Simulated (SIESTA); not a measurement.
SIESTA 5.4.2, DFT, PBE, numerical atomic orbitals DZP, PseudoDojo PBE standard norm-conserving (rewritten from UPF to PSML): CdSb6(S2I)4, atoms displaced (from the phase in space group 2, mp-560411) (S8CdSb6I4), 19 atoms. Basis and mesh were picked for this test and aren't claimed converged.

| Property | Result |
|---|---|
| cell | 7.57, 9.10, 9.15 Å; 91.2, 108.7, 95.5° |
| distance to the nearest atom | 2.47 to 3.10 Å |
| task | scf |
| k mesh | 4×2×2 |
| PAO.BasisSize | DZP |
| PAO.EnergyShift | 0.01 Ry |
| MeshCutoff | 300 Ry |
| ElectronicTemperature | 300 K |
| MaxSCFIterations | 200 |
| SCF.DM.Tolerance | 0.0001 |
| Diag.ParallelOverK | true |
| SolutionMethod | diagon (default) |
| Diag.Algorithm | Divide-and-Conquer (default) |
| SCF.H.Tolerance | 0.001 eV (default) |
| k-points | 12 |
| basis orbitals | 283 |
| electrons | 186 |
| real-space mesh | 80×96×96 |

Settings of this run: SCF.Mixer.Method = linear, SCF.Mixer.Weight = 0.25, SCF.Mixer.History = 6, SCF.Mixer.Restart = 0, SCF.Mix.First = true, SCF.Mix = Hamiltonian; 2 ranks.

| iteration | FreeEng (eV) | dDmax | dHmax (eV) |
|---|---|---|---|
| 1 | -23400.733400 | 1.328728 | 14.306298 |
| 2 | -23410.066412 | 0.291301 | 5.051792 |
| 3 | -23410.850976 | 0.103322 | 2.148832 |
| 4 | -23411.001079 | 0.043332 | 0.911725 |
| 5 | -23411.047223 | 0.019271 | 0.587615 |
| 6 | -23411.064578 | 0.009066 | 0.392741 |
| 7 | -23411.071720 | 0.004932 | 0.265210 |
| 8 | -23411.074797 | 0.003269 | 0.180049 |
| 9 | -23411.076160 | 0.002188 | 0.122863 |
| 10 | -23411.076775 | 0.001465 | 0.084052 |
| 11 | -23411.077057 | 0.000982 | 0.057630 |
| 12 | -23411.077188 | 0.000660 | 0.039596 |
| 13 | -23411.077249 | 0.000457 | 0.027260 |
| 14 | -23411.077279 | 0.000321 | 0.018802 |
| 15 | -23411.077292 | 0.000227 | 0.012993 |
| 16 | -23411.077299 | 0.000160 | 0.008994 |
| 17 | -23411.077302 | 0.000114 | 0.006237 |
| 18 | -23411.077304 | 0.000084 | 0.004332 |
| 19 | -23411.077305 | 0.000062 | 0.003014 |
| 20 | -23411.077305 | 0.000046 | 0.002100 |
| 21 | -23411.077305 | 0.000034 | 0.001466 |
| 22 | -23411.077306 | 0.000025 | 0.001025 |
| 23 | -23411.077306 | 0.000018 | 0.000717 |

It converged after 23 SCF iterations.

**Question.** Which change of one setting makes this cycle converge in far fewer steps?

**Answer.** Several could match; the one computed here: SCF.Mixer.Method = Pulay (11 SCF iterations) or SCF.Mixer.Method = Broyden (12 SCF iterations), all else kept. The first change moves the result by: energy under 0.001 meV/atom, forces (largest component) 0.076 meV/Å, pressure equal as printed. Counts are of single runs.
